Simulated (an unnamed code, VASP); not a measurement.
# ZnS (Sphalerite): VASP beside the unnamed code, part 2 of 3

Wanted: the spread between two codes on one cell, functional and k mesh. The cell is taken from a series of VASP runs on this material, whose earlier steps may have relaxed, scaled or displaced it; both programs get it as it stands.

VASP 6.6.1 and the unnamed code.

So far: The starting structure; the unnamed code: relaxation of cell and atoms, r2SCAN with rVV10.

## (3) VASP: relaxation of cell and atoms, r2SCAN with rVV10

Level of this step: r2SCAN with rVV10; plane waves and PAW (Zn, S) (VASP).

The same cell, functional, mesh and smearing now go to VASP, with its own data sets and cutoff.

Lines of VASP's logs that name or quote its potential files are left out.

INCAR reads:

```
SYSTEM = ZnS
PREC = Accurate
ENCUT = 450
EDIFF = 1E-06
NELM = 100
ISMEAR = 0
SIGMA = 0.03
LREAL = .FALSE.
ALGO = Normal
METAGGA = R2SCAN
LUSE_VDW = .TRUE.
IVDW_NL = 2
BPARAM = 11.95
CPARAM = 0.0093
LASPH = .TRUE.
NBANDS = 15
LORBIT = 11
LWAVE = .FALSE.
LCHARG = .FALSE.
KPAR = 8
IBRION = 2
NSW = 50
ISIF = 3
EDIFFG = -0.006
```

POSCAR reads:

```
ZnS
1.0
    0.0000000000      2.6844311396      2.6844311396
    2.6844311396      0.0000000000      2.6844311396
    2.6844311396      2.6844311396      0.0000000000
Zn S
1 1
Direct
    0.0000000000      0.0000000000      0.0000000000
    0.7500000000      0.7500000000      0.7500000000
```

KPOINTS reads:

```
Automatic mesh
0
Gamma
8 8 8
0 0 0
```

The projector-augmented-wave data sets are Zn and S (PBE family, release 64).

Run with:

```
$ mpirun -np 8 vasp_std
```

Numbers of over 12 decimals in the logs are rounded to 6 here.

What it wrote:

```text
[banner, memory and clock lines left out]
running    8 mpi-ranks, on    1 nodes
 distrk:  each k-point on    1 cores,    8 groups
 distr:  one band on    1 cores,    1 groups

 POSCAR found type information on POSCAR ZnS
 POSCAR found :  2 types and       2 ions
|                                                                             |
|           W    W    AA    RRRRR   N    N  II  N    N   GGGG   !!!           |
|           W    W   A  A   R    R  NN   N  II  NN   N  G    G  !!!           |
|           W    W  A    A  R    R  N N  N  II  N N  N  G       !!!           |
|           W WW W  AAAAAA  RRRRR   N  N N  II  N  N N  G  GGG   !            |
|           WW  WW  A    A  R   R   N   NN  II  N   NN  G    G                |
|           W    W  A    A  R    R  N    N  II  N    N   GGGG   !!!           |
|                                                                             |
|     For optimal performance we recommend to set                             |
|       NCORE = 2 up to number-of-cores-per-socket                            |
|     NCORE specifies how many cores store one orbital (NPAR=cpu/NCORE).      |
|     This setting can greatly improve the performance of VASP for DFT.       |
|     The default, NCORE=1 might be grossly inefficient on modern             |
|     multi-core architectures or massively parallel machines. Do your        |
|     Unfortunately you need to use the default for GW and RPA                |
|     calculations (for HF NCORE is supported but not extensively tested      |
|     yet).                                                                   |
|                                                                             |

|                                                                             |
|               ----> ADVICE to this user running VASP <----                  |
|                                                                             |
|     You have switched on vdW-DFT.                                           |
|     This routine was written and supplied by Jiri Klimes. We recommend      |
|     that you carefully read and cite the following publications:            |
|       J. Klimes, D.R. Bowler, A. Michelides                                 |
|          J. Phys.: Cond Matt. 22 022201 (2010)                              |
|       J. Klimes, D.R. Bowler, A. Michelides                                 |
|          Phys. Rev. B. 83, 195131 (2011)                                    |
|     and references therein.                                                 |
|                                                                             |

|                                                                             |
|               ----> ADVICE to this user running VASP <----                  |
|                                                                             |
|     You enforced a specific xc type in the INCAR file but a different       |
|     [... a line on the potential file left out ...]
|     I HOPE YOU KNOW WHAT YOU ARE DOING!                                     |
|                                                                             |

 LDA part: xc-table for (None), standard interpolation
 POSCAR, INCAR and KPOINTS ok, starting setup
 FFT: planning ... GRIDC
 FFT: planning ... GRID_SOFT
 FFT: planning ... GRID
 WAVECAR not read
 entering main loop
       N       E                     dE             d eps       ncg     rms          rms(c)
Total rVV10 correction in eV:      0.4836512    19.1243582
Total rVV10 correction in eV:      0.4836512    19.1243582
Total rVV10 correction in eV:      0.4836512    19.1243582
Total rVV10 correction in eV:      0.4836512    19.1243582
Total rVV10 correction in eV:      0.4836512    19.1243582
Total rVV10 correction in eV:      0.4836512    19.1243582
Total rVV10 correction in eV:      0.4836512    19.1243582
Total rVV10 correction in eV:      0.4836512    19.1243582
DAV:   1     0.707166926553E+02    0.70717E+02   -0.84954E+03   885   0.131E+03
DAV:   2    -0.159701540323E+02   -0.86687E+02   -0.81323E+02   989   0.258E+02
DAV:   3    -0.213719268401E+02   -0.54018E+01   -0.53786E+01  1052   0.649E+01
DAV:   4    -0.214258602154E+02   -0.53933E-01   -0.53920E-01  1052   0.689E+00
DAV:   5    -0.214264868666E+02   -0.62665E-03   -0.62663E-03  1080   0.698E-01    0.737E+00
Total rVV10 correction in eV:      0.4900398    19.1243594
Total rVV10 correction in eV:      0.4900398    19.1243594
[...]
Total rVV10 correction in eV:      0.5039009    19.1243596
Total rVV10 correction in eV:      0.5039009    19.1243596
Total rVV10 correction in eV:      0.5039009    19.1243596
Total rVV10 correction in eV:      0.5039009    19.1243596
Total rVV10 correction in eV:      0.5039009    19.1243596
Total rVV10 correction in eV:      0.5039009    19.1243596
Total rVV10 correction in eV:      0.5039009    19.1243596
DAV:   7    -0.183581181250E+02   -0.17329E-06   -0.19418E-07   442   0.394E-03
Total rVV10 correction in eV:      0.5038973    19.1243596
Total rVV10 correction in eV:      0.5038973    19.1243596
Total rVV10 correction in eV:      0.5038973    19.1243596
Total rVV10 correction in eV:      0.5038973    19.1243596
Total rVV10 correction in eV:      0.5038973    19.1243596
Total rVV10 correction in eV:      0.5038973    19.1243596
[...]
DAV:   3    -0.183581429871E+02    0.29044E-04   -0.31771E-05   989   0.503E-02    0.262E-02
Total rVV10 correction in eV:      0.5041959    19.1243595
Total rVV10 correction in eV:      0.5041959    19.1243595
Total rVV10 correction in eV:      0.5041959    19.1243595
Total rVV10 correction in eV:      0.5041959    19.1243595
Total rVV10 correction in eV:      0.5041959    19.1243595
Total rVV10 correction in eV:      0.5041959    19.1243595
Total rVV10 correction in eV:      0.5041959    19.1243595
Total rVV10 correction in eV:      0.5041959    19.1243595
DAV:   4    -0.183581376703E+02    0.53168E-05   -0.49567E-06  1129   0.303E-02    0.122E-02
Total rVV10 correction in eV:      0.5041862    19.1243595
Total rVV10 correction in eV:      0.5041862    19.1243595
Total rVV10 correction in eV:      0.5041862    19.1243595
Total rVV10 correction in eV:      0.5041862    19.1243595
Total rVV10 correction in eV:      0.5041862    19.1243595
Total rVV10 correction in eV:      0.5041862    19.1243595
Total rVV10 correction in eV:      0.5041862    19.1243595
Total rVV10 correction in eV:      0.5041862    19.1243595
DAV:   5    -0.183581412449E+02   -0.35747E-05   -0.13505E-06   514   0.180E-02    0.273E-03
Total rVV10 correction in eV:      0.5041911    19.1243595
Total rVV10 correction in eV:      0.5041911    19.1243595
Total rVV10 correction in eV:      0.5041911    19.1243595
Total rVV10 correction in eV:      0.5041911    19.1243595
Total rVV10 correction in eV:      0.5041911    19.1243595
Total rVV10 correction in eV:      0.5041911    19.1243595
Total rVV10 correction in eV:      0.5041911    19.1243595
Total rVV10 correction in eV:      0.5041911    19.1243595
DAV:   6    -0.183581421498E+02   -0.90487E-06   -0.81959E-07   435   0.945E-03
Total rVV10 correction in eV:      0.5041972    19.1243595
Total rVV10 correction in eV:      0.5041972    19.1243595
Total rVV10 correction in eV:      0.5041972    19.1243595
Total rVV10 correction in eV:      0.5041972    19.1243595
Total rVV10 correction in eV:      0.5041972    19.1243595
Total rVV10 correction in eV:      0.5041972    19.1243595
Total rVV10 correction in eV:      0.5041972    19.1243595
Total rVV10 correction in eV:      0.5041972    19.1243595
Total rVV10 correction in eV:      0.5041933    19.1243595
Total rVV10 correction in eV:      0.5041933    19.1243595
Total rVV10 correction in eV:      0.5041933    19.1243595
Total rVV10 correction in eV:      0.5041933    19.1243595
Total rVV10 correction in eV:      0.5041933    19.1243595
Total rVV10 correction in eV:      0.5041933    19.1243595
Total rVV10 correction in eV:      0.5041933    19.1243595
Total rVV10 correction in eV:      0.5041933    19.1243595
   3 F= -.18358142E+02 E0= -.18358142E+02  d E =-.330025E-04
 curvature:  -0.24 expect dE=-0.130E-04 dE for cont linesearch -0.130E-04
 ZBRENT: interpolating
 opt :   0.3418  next Energy=   -18.358151 (dE=-0.423E-04)
 bond charge predicted
       N       E                     dE             d eps       ncg     rms          rms(c)
Total rVV10 correction in eV:      0.5041794    19.1243595
Total rVV10 correction in eV:      0.5041794    19.1243595
Total rVV10 correction in eV:      0.5041794    19.1243595
Total rVV10 correction in eV:      0.5041794    19.1243595
Total rVV10 correction in eV:      0.5041794    19.1243595
Total rVV10 correction in eV:      0.5041794    19.1243595
Total rVV10 correction in eV:      0.5041794    19.1243595
Total rVV10 correction in eV:      0.5041794    19.1243595
DAV:   1    -0.183582344005E+02   -0.93156E-04   -0.93557E-04  1045   0.693E-01    0.662E-02
Total rVV10 correction in eV:      0.5042904    19.1243595
Total rVV10 correction in eV:      0.5042904    19.1243595
Total rVV10 correction in eV:      0.5042904    19.1243595
Total rVV10 correction in eV:      0.5042904    19.1243595
Total rVV10 correction in eV:      0.5042904    19.1243595
Total rVV10 correction in eV:      0.5042904    19.1243595
Total rVV10 correction in eV:      0.5042904    19.1243595
Total rVV10 correction in eV:      0.5042904    19.1243595
DAV:   2    -0.183581412528E+02    0.93148E-04   -0.20008E-04  1073   0.437E-01    0.267E-02
Total rVV10 correction in eV:      0.5043196    19.1243595
Total rVV10 correction in eV:      0.5043196    19.1243595
Total rVV10 correction in eV:      0.5043196    19.1243595
Total rVV10 correction in eV:      0.5043196    19.1243595
Total rVV10 correction in eV:      0.5043196    19.1243595
Total rVV10 correction in eV:      0.5043196    19.1243595
Total rVV10 correction in eV:      0.5043196    19.1243595
Total rVV10 correction in eV:      0.5043196    19.1243595
DAV:   3    -0.183581362034E+02    0.50494E-05   -0.69778E-06  1003   0.235E-02    0.123E-02
Total rVV10 correction in eV:      0.5043341    19.1243595
Total rVV10 correction in eV:      0.5043341    19.1243595
Total rVV10 correction in eV:      0.5043341    19.1243595
Total rVV10 correction in eV:      0.5043341    19.1243595
Total rVV10 correction in eV:      0.5043341    19.1243595
Total rVV10 correction in eV:      0.5043341    19.1243595
Total rVV10 correction in eV:      0.5043341    19.1243595
Total rVV10 correction in eV:      0.5043341    19.1243595
DAV:   4    -0.183581363245E+02   -0.12108E-06   -0.96071E-07   582   0.144E-02
Total rVV10 correction in eV:      0.5043286    19.1243595
Total rVV10 correction in eV:      0.5043286    19.1243595
Total rVV10 correction in eV:      0.5043286    19.1243595
Total rVV10 correction in eV:      0.5043286    19.1243595
Total rVV10 correction in eV:      0.5043286    19.1243595
Total rVV10 correction in eV:      0.5043286    19.1243595
Total rVV10 correction in eV:      0.5043286    19.1243595
Total rVV10 correction in eV:      0.5043286    19.1243595
Total rVV10 correction in eV:      0.5043300    19.1243595
Total rVV10 correction in eV:      0.5043300    19.1243595
Total rVV10 correction in eV:      0.5043300    19.1243595
Total rVV10 correction in eV:      0.5043300    19.1243595
Total rVV10 correction in eV:      0.5043300    19.1243595
Total rVV10 correction in eV:      0.5043300    19.1243595
Total rVV10 correction in eV:      0.5043300    19.1243595
Total rVV10 correction in eV:      0.5043300    19.1243595
   4 F= -.18358136E+02 E0= -.18358136E+02  d E =-.271772E-04
 curvature:  -0.17 expect dE=-0.251E-06 dE for cont linesearch -0.251E-06
 trial: gam=-0.09106 g(F)=  0.907E-43 g(S)=  0.147E-05 ort = 0.145E-04 (trialstep = 0.868E+00)
 search vector abs. value=  0.152E-07
 reached required accuracy - stopping structural energy minimisation
```

Hardware: 8 MPI ranks of Intel Xeon 6975P-C (Granite Rapids), shared host.

OUTCAR, selected parts (step 3):

```text
ion  position               nearest neighbor table
   1  0.000  0.000  0.000-   2 2.32   2 2.32   2 2.32   2 2.32
   2  0.750  0.750  0.750-   1 2.32   1 2.32   1 2.32   1 2.32

  LATTYP: Found a face centered cubic cell.
 ALAT       =     5.3688622792

 Subroutine GETGRP returns: Found 24 space group operations
 (whereof 24 operations were pure point group operations)

The static configuration has the point symmetry T_d .

 Found     29 irreducible k-points:

   k-points           NKPTS =     29   k-points in BZ     NKDIM =     29   number of bands    NBANDS=     15

   dimension x,y,z NGX =    28 NGY =   28 NGZ =   28
   dimension x,y,z NGXF=    56 NGYF=   56 NGZF=   56

   ENCUT  =  450.0 eV  33.07 Ry    5.75 a.u.   6.57  6.57  6.57*2*pi/ulx,y,z

   NELECT =      18.0000    total number of electrons

 k-points in reciprocal lattice and weights: Automatic mesh
   0.00000000  0.00000000  0.00000000       0.002
   0.12500000  0.00000000  0.00000000       0.016
   0.25000000  0.00000000  0.00000000       0.016
   0.37500000  0.00000000  0.00000000       0.016
   0.50000000  0.00000000  0.00000000       0.008
   0.12500000  0.12500000  0.00000000       0.012
   0.25000000  0.12500000  0.00000000       0.047
   0.37500000  0.12500000  0.00000000       0.047
   0.50000000  0.12500000  0.00000000       0.047
[...]
-0.37500000  0.50000000  0.12500000       0.023
  -0.25000000  0.50000000  0.25000000       0.012

 average (electrostatic) potential at core
       1 -41.6269       2 -91.4828

 E-fermi :   2.1696

 k-point     1 :       0.0000    0.0000    0.0000
  band No.  band energies     occupation
    ...
      5      -3.9844      2.00000
      6      -3.9844      2.00000
      7       2.0205      2.00000
      8       2.0206      2.00000
      9       2.0206      2.00000
     10       4.7406      0.00000
     11       8.8848      0.00000
     12       8.8850      0.00000
     13       8.8850      0.00000
     14      14.3321      0.00000
    ...

 k-point     2 :       0.1250    0.0000    0.0000
  band No.  band energies     occupation
    ...
      5      -3.9861      2.00000
      6      -3.9861      2.00000
      7       0.9116      2.00000
      8       1.8643      2.00000
      9       1.8643      2.00000
     10       5.5370      0.00000
     11       8.7896      0.00000
     12       9.1548      0.00000
     13       9.1550      0.00000
     14      13.7001      0.00000
    ...

 k-point     3 :       0.2500    0.0000    0.0000
  band No.  band energies     occupation
    ...
      5      -3.9829      2.00000
      6      -3.9828      2.00000
      7      -0.8913      2.00000
      8       1.5232      2.00000
      9       1.5232      2.00000
     10       6.0570      0.00000
     11       9.4936      0.00000
     12       9.5282      0.00000
     13       9.5284      0.00000
     14      13.5068      0.00000
    ...

  Total       -0.0045071     -0.0045071     -0.0045071      0.0000000      0.0000000      0.0000000
  in kB       -0.1868545     -0.1868545     -0.1868545      0.0000000      0.0000000      0.0000000
  external PRESSURE =      -0.1868545 kB  Pullay stress =       0.0000000 kB

  energy-cutoff  :      450.00
  volume of cell :       38.65
      direct lattice vectors                 reciprocal lattice vectors
    -0.000000000  2.683446708  2.683446708    -0.186327531  0.186327531  0.186327531
     2.683446708  0.000000000  2.683446708     0.186327531 -0.186327531  0.186327531
     2.683446708  2.683446708 -0.000000000     0.186327531  0.186327531 -0.186327531

 POSITION                                       TOTAL-FORCE (eV/Angst)
 -----------------------------------------------------------------------------------
      0.00000      0.00000      0.00000        -0.000000     -0.000000     -0.000000
      4.02517      4.02517      4.02517         0.000000      0.000000      0.000000
 -----------------------------------------------------------------------------------
    total drift:                               -0.000011     -0.000011     -0.000011

  FREE ENERGIE OF THE ION-ELECTRON SYSTEM (eV)
  ---------------------------------------------------
  free  energy   TOTEN  =       -18.3581363245 eV

  energy  without entropy=      -18.3581363245  energy(sigma->0) =      -18.35813632

 reached required accuracy - stopping structural energy minimisation

 total charge
# of ion       s       p       d       tot
------------------------------------------
    1        0.506   0.492   9.818  10.817
    2        1.302   2.470   0.000   3.771
--------------------------------------------------
tot          1.808   2.962   9.818  14.588

[... 3 further parts left out ...]
```

CONTCAR:

```
ZnS
   1.00000000000000
    -0.0000000000000000    2.6834467084552784    2.6834467084552784
     2.6834467084552784    0.0000000000000000    2.6834467084552784
     2.6834467084552784    2.6834467084552784   -0.0000000000000000
  Zn              S
     1     1
Direct
     0.0000000000000000    0.0000000000000000    0.0000000000000000
     0.7500000000000000    0.7500000000000000    0.7500000000000000
```

The run keeps the 24 symmetry operations of its start, so it cannot find a distortion of lower symmetry.

## (4) Side by side

Known differences besides the potentials themselves: VASP keeps PBE cores, the unnamed code makes them for the functional; both relaxations stop at a tolerance, which leaves soft axes loose, and VASP keeps its plane-wave basis; the cutoff is 500 eV in the unnamed code and 450 eV in VASP; the unnamed code adds a Pulay correction to the stress that steers its cell, VASP none. Total energies have different zeros and are not compared.

Both answers:

| quantity | unnamed code | VASP | difference |
| --- | --- | --- | --- |
| volume (Å³) | 38.69 | 38.65 | +0.11 % |
| edge a after relaxation, in the typed setting (Å) | 3.796 | 3.795 | +0.04 % |

The walks stopped with -0.02 GPa left in the unnamed code and -0.02 GPa in VASP; each walk ends within a tolerance, so the volume difference is uncertain by about these residues over the bulk modulus, most in soft cells.

(Part 2 of 3 ends here.)

[Lines on the potential files, build, host, timing and source positions are cut from VASP's logs without a mark.]

[Logs are printed without paths, hosts, clocks, repeated set-up lines and the standing remarks that a program may print on its own settings, such as how far it seeks lower states.]

[Hosts, paths, dates, database ids (printed as entryN), source tags and the programs' standing remarks are cut or masked in the printed files.]
